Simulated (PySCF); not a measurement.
H$_{4}$O$_{4}$Zr, charge +1, quartet, at a GFN2-xTB geometry of the parent state (such geometries of metal compounds can be far from the true shape) (a state made from the parent by changing its charge; the spin is typed, not shown lowest) (core potentials on Zr); B3LYP/def2-SV(P) run with PySCF.

The PySCF input:
```python
from pyscf import gto, scf, dft

mol = gto.M(
    atom='''
Zr   -0.000000   -0.000000    0.000000
O     1.497815   -0.632841   -0.965485
H     2.391839   -0.491399   -0.624992
O     0.634016    0.493746    1.711823
H     0.343261    1.321480    2.118689
O    -0.849443    1.528650   -0.719566
H    -1.701134    1.445697   -1.170080
O    -1.282388   -1.389555   -0.026771
H    -1.033967   -2.275778   -0.323617
''',
    basis='def2-sv(p)',
    ecp={'Zr': 'def2-sv(p)'},
    charge=1,
    spin=3,
    verbose=4,
)

mf = dft.ROKS(mol)
mf.xc = 'b3lyp'
mf.kernel()
mf.analyze()
```

It wrote (shortened):

```
PySCF version 2.14.0

[INPUT] verbose = 4
[INPUT] num. atoms = 9
[INPUT] num. electrons = 47
[INPUT] charge = 1
[INPUT] spin (= nelec alpha-beta = 2S) = 3
[INPUT] symmetry False subgroup None
[INPUT] Mole.unit = angstrom
[INPUT] Symbol           X                Y                Z      unit          X                Y                Z       unit  Magmom
[INPUT]  1 Zr     0.000000000000   0.000000000000   0.000000000000 AA    0.000000000000   0.000000000000   0.000000000000 Bohr   0.0
[INPUT]  2 O      1.497815000000  -0.632841000000  -0.965485000000 AA    2.830460135265  -1.195896170396  -1.824502227376 Bohr   0.0
[INPUT]  3 H      2.391839000000  -0.491399000000  -0.624992000000 AA    4.519920644054  -0.928609527885  -1.181063710044 Bohr   0.0
[INPUT]  4 O      0.634016000000   0.493746000000   1.711823000000 AA    1.198116598592   0.933044715100   3.234876643731 Bohr   0.0
[INPUT]  5 H      0.343261000000   1.321480000000   2.118689000000 AA    0.648669279244   2.497235279090   4.003741953129 Bohr   0.0
[INPUT]  6 O     -0.849443000000   1.528650000000  -0.719566000000 AA   -1.605214628429   2.888729840316  -1.359782668549 Bohr   0.0
[INPUT]  7 H     -1.701134000000   1.445697000000  -1.170080000000 AA   -3.214677361186   2.731971389105  -2.211130743831 Bohr   0.0
[INPUT]  8 O     -1.282388000000  -1.389555000000  -0.026771000000 AA   -2.423362105429  -2.625878385020  -0.050589858081 Bohr   0.0
[INPUT]  9 H     -1.033967000000  -2.275778000000  -0.323617000000 AA   -1.953914451838  -4.300597140310  -0.611547499253 Bohr   0.0

nuclear repulsion = 216.032102428318
number of shells = 42
number of NR pGTOs = 162
number of NR cGTOs = 88
basis = def2-sv(p)
ecp = {'Zr': 'def2-sv(p)'}

******** <class 'pyscf.dft.roks.ROKS'> ********
method = ROKS
initial guess = minao
damping factor = 0
level_shift factor = 0
DIIS = <class 'pyscf.scf.diis.CDIIS'>
diis_start_cycle = 1
diis_space = 8
diis_damp = 0
SCF conv_tol = 1e-09
SCF conv_tol_grad = None
SCF max_cycles = 50
direct_scf = True
direct_scf_tol = 1e-13
num. doubly occ = 22  num. singly occ = 3
XC library pyscf.dft.libxc version 7.1.2
    S. Lehtola, C. Steigemann, M. J. T. Oliveira, and M. A. L. Marques,  SoftwareX 7, 1–5 (2018)
XC functionals = b3lyp
    P. J. Stephens, F. J. Devlin, C. F. Chabalowski, and M. J. Frisch,  J. Phys. Chem. 98, 11623 (1994)
radial grids:
    Treutler-Ahlrichs [JCP 102, 346 (1995); DOI:10.1063/1.469408] (M4) radial grids

becke partition: Becke, JCP 88, 2547 (1988); DOI:10.1063/1.454033
pruning grids: <function nwchem_prune>
grids dens level: 3
symmetrized grids: False
atomic radii adjust function: <function treutler_atomic_radii_adjust>
small_rho_cutoff = 0
Set gradient conv threshold to 3.16228e-05
tot grids = 117952
init E= -344.315808834038
  HOMO = -0.419201357778086  LUMO = -0.403603429116709  gap/eV = 0.42444
cycle= 1 E= -349.298507372527  delta_E= -4.98  |g|= 1.14  |ddm|= 3.34
  HOMO = -0.15465965196632  LUMO = -0.118557183756439  gap/eV = 0.98240
cycle= 2 E= -349.147696825325  delta_E= 0.151  |g|= 1.27  |ddm|= 3.19
  HOMO = -0.243074676306339  LUMO = -0.224937054098513  gap/eV = 0.49355
cycle= 3 E= -349.66043494607  delta_E= -0.513  |g|= 0.203  |ddm|= 2.75
  HOMO = -0.207803655507502  LUMO = -0.204136077610456  gap/eV = 0.09980
cycle= 4 E= -349.670450410817  delta_E= -0.01  |g|= 0.118  |ddm|= 0.21
  HOMO = -0.202829943659535  LUMO = -0.194897706252849  gap/eV = 0.21585
cycle= 5 E= -349.672595922079  delta_E= -0.00215  |g|= 0.0513  |ddm|= 0.0843
  HOMO = -0.202193532425623  LUMO = -0.194279725568837  gap/eV = 0.21535
cycle= 6 E= -349.671578073746  delta_E= 0.00102  |g|= 0.0789  |ddm|= 0.0876
  HOMO = -0.201067525583188  LUMO = -0.193293783943298  gap/eV = 0.21153
cycle= 7 E= -349.673384090814  delta_E= -0.00181  |g|= 0.0028  |ddm|= 0.0571
  HOMO = -0.201022012931383  LUMO = -0.193118344664637  gap/eV = 0.21507
cycle= 8 E= -349.673393650357  delta_E= -9.56e-06  |g|= 0.000902  |ddm|= 0.00962
  HOMO = -0.201066443174228  LUMO = -0.193068390250536  gap/eV = 0.21764
cycle= 9 E= -349.673396824014  delta_E= -3.17e-06  |g|= 0.001  |ddm|= 0.00954
  HOMO = -0.201107907445581  LUMO = -0.193062761744474  gap/eV = 0.21892
cycle= 10 E= -349.673397481603  delta_E= -6.58e-07  |g|= 0.000697  |ddm|= 0.00656
  HOMO = -0.201139113755124  LUMO = -0.193078817094176  gap/eV = 0.21933
cycle= 11 E= -349.673397445422  delta_E= 3.62e-08  |g|= 0.000858  |ddm|= 0.00127
  HOMO = -0.201164660781681  LUMO = -0.193079802431402  gap/eV = 0.22000
cycle= 12 E= -349.673397679214  delta_E= -2.34e-07  |g|= 7.76e-05  |ddm|= 0.00262
  HOMO = -0.201162028038604  LUMO = -0.193078137849571  gap/eV = 0.21997
cycle= 13 E= -349.673397686251  delta_E= -7.04e-09  |g|= 5.02e-05  |ddm|= 0.00266
  HOMO = -0.201160107225258  LUMO = -0.193077288964758  gap/eV = 0.21994
cycle= 14 E= -349.673397695984  delta_E= -9.73e-09  |g|= 1.26e-05  |ddm|= 0.00122
  HOMO = -0.201159972567644  LUMO = -0.193077481533385  gap/eV = 0.21994
cycle= 15 E= -349.673397695946  delta_E= 3.77e-11  |g|= 2.06e-05  |ddm|= 3.83e-05
  HOMO = -0.201159328071064  LUMO = -0.193077277070471  gap/eV = 0.21992
Extra cycle  E= -349.6733976884  delta_E= 7.55e-09  |g|= 0.000164  |ddm|= 0.000155
converged SCF energy = -349.6733976884
**** SCF Summaries ****
Total Energy =                        -349.673397688400428
Nuclear Repulsion Energy =             216.032102428318353
One-electron Energy =                 -915.716585621552781
Two-electron Energy =                  350.011085504834000
Two-electron Coulomb Energy =          391.647413731090523
DFT Exchange-Correlation Energy =      -41.636328226256524
HOMO-LUMO gap [eV] =                     0.219923809610473
**** MO energy ****
                Roothaan           | alpha              | beta
MO #1   energy= -19.3805677167905  | -19.3862188184892  | -19.3749166150919  occ= 2
MO #2   energy= -19.3805237766665  | -19.3861748798649  | -19.3748726734676  occ= 2
MO #3   energy= -19.3805168730776  | -19.3861684592329  | -19.3748652869234  occ= 2
MO #4   energy= -19.3805084481951  | -19.3861594587239  | -19.3748574376695  occ= 2
MO #5   energy= -2.26288017422994  | -2.27532519666867  | -2.25043515179118  occ= 2
MO #6   energy= -1.43689407154393  | -1.44233933091499  | -1.43144881210671  occ= 2
MO #7   energy= -1.43113973039612  | -1.4497348407826   | -1.41254461978975  occ= 2
MO #8   energy= -1.43113885051014  | -1.44973423697787  | -1.4125434638306   occ= 2
MO #9   energy= -1.19522282417573  | -1.21165090987022  | -1.17879473848121  occ= 2
MO #10  energy= -1.17373629998683  | -1.18911549825471  | -1.15835710143804  occ= 2
MO #11  energy= -1.16356542854907  | -1.18057476235094  | -1.14655609720418  occ= 2
MO #12  energy= -1.16356512359285  | -1.18057445202005  | -1.14655579589972  occ= 2
MO #13  energy= -0.715011402013439 | -0.723476188372376 | -0.706546612936316 occ= 2
MO #14  energy= -0.706080570531646 | -0.713676050104422 | -0.698485092018893 occ= 2
MO #15  energy= -0.706079848425774 | -0.713675389469073 | -0.698484308466849 occ= 2
MO #16  energy= -0.704435709619431 | -0.711680165282549 | -0.697191253971284 occ= 2
MO #17  energy= -0.589289252774692 | -0.623030613604101 | -0.5555478880579   occ= 2
MO #18  energy= -0.581507261829371 | -0.620070286091595 | -0.542944237684349 occ= 2
MO #19  energy= -0.569621921031439 | -0.578000479236164 | -0.561243359264136 occ= 2
MO #20  energy= -0.569621815540478 | -0.578000601368934 | -0.561243026758525 occ= 2
MO #21  energy= -0.559016679396026 | -0.579274085652483 | -0.538759290105819 occ= 2
MO #22  energy= -0.557923076503197 | -0.573768434168173 | -0.542077718829871 occ= 2
MO #23  energy= -0.519192181679882 | -0.587511543251126 | -0.450872839026958 occ= 1
MO #24  energy= -0.519191356299129 | -0.587510758165864 | -0.450871975781795 occ= 1
MO #25  energy= -0.201159328071064 | -0.262879256535899 | -0.139439407958962 occ= 1
MO #26  energy= -0.193077277070471 | -0.195827292965971 | -0.190327261208327 occ= 0
MO #27  energy= -0.152681243496971 | -0.165932026704449 | -0.139430460293595 occ= 0
MO #28  energy= -0.140694783676514 | -0.142830221343976 | -0.138559346033023 occ= 0
MO #29  energy= -0.140694217060123 | -0.142830215462943 | -0.138558218252655 occ= 0
MO #30  energy= -0.131068540824189 | -0.137260674405495 | -0.124876407087561 occ= 0
MO #31  energy= -0.131066691001047 | -0.137258767958582 | -0.124874613407501 occ= 0
MO #32  energy= -0.128807464984417 | -0.134078119701479 | -0.123536839007532 occ= 0
MO #33  energy= -0.0856847778042997 | -0.0932154082166566 | -0.0781540945395118 occ= 0

WARN: System has nonzero charge 1; the dipole moment is origin-dependent.
Location of origin: [0. 0. 0.]

Dipole moment(X, Y, Z, Debye):  0.00101,  0.00115,  0.00093
```
